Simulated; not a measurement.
Input file for C3H8O, SMILES CC(C)O, PBE-D3(BJ)/def2-SVP.

Input for the program:
```yaml
crystal:
  periodic: [false, false, false]
  atoms:
    - {symbol: C, position_ang: [-1.06796127, 0.92824204, -0.17614829]}
    - {symbol: C, position_ang: [0.00563652, -0.14789495, -0.33900332]}
    - {symbol: C, position_ang: [1.38613028, 0.38587227, 0.02513434]}
    - {symbol: O, position_ang: [-0.24709704, -1.25802053, 0.50276416]}
    - {symbol: H, position_ang: [-0.84358303, 1.78101060, -0.81087518]}
    - {symbol: H, position_ang: [-1.10452487, 1.25940250, 0.85925626]}
    - {symbol: H, position_ang: [-2.04741108, 0.54004941, -0.45283218]}
    - {symbol: H, position_ang: [0.01582496, -0.48564440, -1.39018834]}
    - {symbol: H, position_ang: [1.38351024, 0.73339659, 1.05463274]}
    - {symbol: H, position_ang: [2.12115234, -0.40841915, -0.06797296]}
    - {symbol: H, position_ang: [1.65924279, 1.20627387, -0.63210201]}
    - {symbol: H, position_ang: [-1.15026807, -1.55922129, 0.35807195]}
basis:
  gaussian:
    orbitals: def2-SVP
hamiltonian:
  xc: pbe
  dispersion: d3bj
relax: {f_tol: 0.002, max_steps: 200}
```

Program output:

```
WARN dft: RAYON_NUM_THREADS=1 ignored (pool sized by the plan → 1); use --threads N
Functional definition: PBE
integrals: 0.04 GiB planned
1081 factors; their error is unknown
mean field: 0.25 GiB planned
mean field evaluation 1: about -5266.1896 eV, gradient 7.0e1 eV
mean field evaluation 2: about -5250.2425 eV, gradient 1.1e2 eV
mean field evaluation 4: about -5277.7361 eV, gradient 6.8e0 eV
mean field evaluation 8: about -5277.8235 eV, gradient 1.3e-1 eV
mean field evaluation 16: about -5277.7749 eV, gradient 1.8e-4 eV
mean field -5277.77492441 eV, -193.9546510677 hartree, gradient 6.4e-5 eV, S^2 0.000000; 0 other end points of the search recorded, 0 dependent functions left out
the calculation of the forces begins
reference -5277.77495354 eV, -193.9546521381 hartree; 17, 17 occupied and 79, 79 virtual orbitals, 1081 factors
relax step   1: F+E_penalty+E_count = -5277.97496114 eV  Δ(F+E_penalty+E_count) = +0.000e0 eV  max|allowed force component| = 7.103e-1 eV/Å  Δτ_max = 0.0000 Å  (27 SCF iters, accepted)
these checks for a lower state are left out or cut short: starts, cluster_reference, orbital_swaps, neighbouring_geometries, increment
integrals: 0.04 GiB planned
1081 factors; their error is unknown
mean field: 0.25 GiB planned
mean field -5277.83435567 eV, -193.9568351262 hartree, gradient 2.0e-5 eV, S^2 0.000000; 0 other end points of the search recorded, 0 dependent functions left out
the calculation of the forces begins
reference -5277.83438496 eV, -193.9568362028 hartree; 17, 17 occupied and 79, 79 virtual orbitals, 1081 factors
relax step   2: F+E_penalty+E_count = -5278.03321858 eV  Δ(F+E_penalty+E_count) = -5.826e-2 eV  max|allowed force component| = 2.657e-1 eV/Å  Δτ_max = 0.0345 Å  (29 SCF iters, accepted)
these checks for a lower state are left out or cut short: starts, cluster_reference, orbital_swaps, neighbouring_geometries, increment
integrals: 0.04 GiB planned
1081 factors; their error is unknown
mean field: 0.25 GiB planned
mean field evaluation 32: about -5277.8412 eV, gradient 2.0e-5 eV
mean field -5277.84120995 eV, -193.9570870163 hartree, gradient 2.0e-5 eV, S^2 0.000000; 0 other end points of the search recorded, 0 dependent functions left out
the calculation of the forces begins
reference -5277.84123927 eV, -193.9570880939 hartree; 17, 17 occupied and 79, 79 virtual orbitals, 1081 factors
relax step   3: F+E_penalty+E_count = -5278.03966799 eV  Δ(F+E_penalty+E_count) = -6.449e-3 eV  max|allowed force component| = 7.112e-2 eV/Å  Δτ_max = 0.0141 Å  (29 SCF iters, accepted)
these checks for a lower state are left out or cut short: starts, cluster_reference, orbital_swaps, neighbouring_geometries, increment
integrals: 0.04 GiB planned
1081 factors; their error is unknown
mean field: 0.25 GiB planned
mean field -5277.84149976 eV, -193.9570976666 hartree, gradient 2.1e-5 eV, S^2 0.000000; 0 other end points of the search recorded, 0 dependent functions left out
the calculation of the forces begins
reference -5277.84152908 eV, -193.9570987441 hartree; 17, 17 occupied and 79, 79 virtual orbitals, 1081 factors
relax step   4: F+E_penalty+E_count = -5278.03989973 eV  Δ(F+E_penalty+E_count) = -2.317e-4 eV  max|allowed force component| = 2.728e-2 eV/Å  Δτ_max = 0.0063 Å  (29 SCF iters, accepted)
these checks for a lower state are left out or cut short: starts, cluster_reference, orbital_swaps, neighbouring_geometries, increment
integrals: 0.04 GiB planned
1081 factors; their error is unknown
mean field: 0.25 GiB planned
mean field -5277.84157093 eV, -193.9571002822 hartree, gradient 2.1e-5 eV, S^2 0.000000; 0 other end points of the search recorded, 0 dependent functions left out
the calculation of the forces begins
reference -5277.84160024 eV, -193.9571013591 hartree; 17, 17 occupied and 79, 79 virtual orbitals, 1081 factors
relax step   5: F+E_penalty+E_count = -5278.03998677 eV  Δ(F+E_penalty+E_count) = -8.704e-5 eV  max|allowed force component| = 1.316e-2 eV/Å  Δτ_max = 0.0113 Å  (28 SCF iters, accepted)
these checks for a lower state are left out or cut short: starts, cluster_reference, orbital_swaps, neighbouring_geometries, increment
integrals: 0.04 GiB planned
1081 factors; their error is unknown
mean field: 0.25 GiB planned
mean field -5277.84158492 eV, -193.9571007964 hartree, gradient 1.9e-5 eV, S^2 0.000000; 0 other end points of the search recorded, 0 dependent functions left out
the calculation of the forces begins
reference -5277.84161422 eV, -193.9571018732 hartree; 17, 17 occupied and 79, 79 virtual orbitals, 1081 factors
relax step   6: F+E_penalty+E_count = -5278.04000722 eV  Δ(F+E_penalty+E_count) = -2.045e-5 eV  max|allowed force component| = 1.454e-3 eV/Å  Δτ_max = 0.0040 Å  (22 SCF iters, accepted)
integrals: 0.04 GiB planned
1081 factors; their error is unknown
mean field: 0.25 GiB planned
mean field evaluation 64: about -5277.8414 eV, gradient 2.7e-1 eV
mean field -5277.84158492 eV, -193.9571007964 hartree, gradient 1.9e-5 eV, S^2 0.000000; 1 other end points of the search recorded, 0 dependent functions left out
the calculation of the forces begins
reference -5277.84161422 eV, -193.9571018732 hartree; 17, 17 occupied and 79, 79 virtual orbitals, 1081 factors
Total energy: -5278.04003652 eV, -193.9643937582 hartree
Atom 0 at    -1.076223     0.929626    -0.178874 Å, force    -0.000002    -0.001321     0.000054 eV/Å
Atom 1 at     0.004501    -0.143629    -0.329238 Å, force    -0.000732     0.000973    -0.000296 eV/Å
Atom 2 at     1.392811     0.374650     0.026071 Å, force    -0.000108    -0.000783     0.000610 eV/Å
Atom 3 at    -0.246810    -1.254591     0.528844 Å, force    -0.000175    -0.001454     0.000399 eV/Å
Atom 4 at    -0.883786     1.798919    -0.840592 Å, force     0.000186     0.000333     0.000093 eV/Å
Atom 5 at    -1.116179     1.287131     0.870690 Å, force    -0.000085     0.000959    -0.000156 eV/Å
Atom 6 at    -2.077711     0.527679    -0.442801 Å, force     0.000363     0.000390    -0.000018 eV/Å
Atom 7 at     0.020766    -0.477199    -1.399510 Å, force     0.000115    -0.000027    -0.000399 eV/Å
Atom 8 at     1.408635     0.731047     1.076560 Å, force    -0.000081    -0.000077    -0.000343 eV/Å
Atom 9 at     2.141386    -0.435874    -0.071228 Å, force    -0.000026     0.000327    -0.000060 eV/Å
Atom 10 at     1.688249     1.211580    -0.636796 Å, force     0.000212     0.000706    -0.000207 eV/Å
Atom 11 at    -1.144987    -1.574290     0.327613 Å, force     0.000332    -0.000026     0.000324 eV/Å
Dipole moment:    -0.212284     0.095625    -0.191403 e Å
```

The calculation finished and met its thresholds.

Cost: about 19 core-seconds (a rough figure).
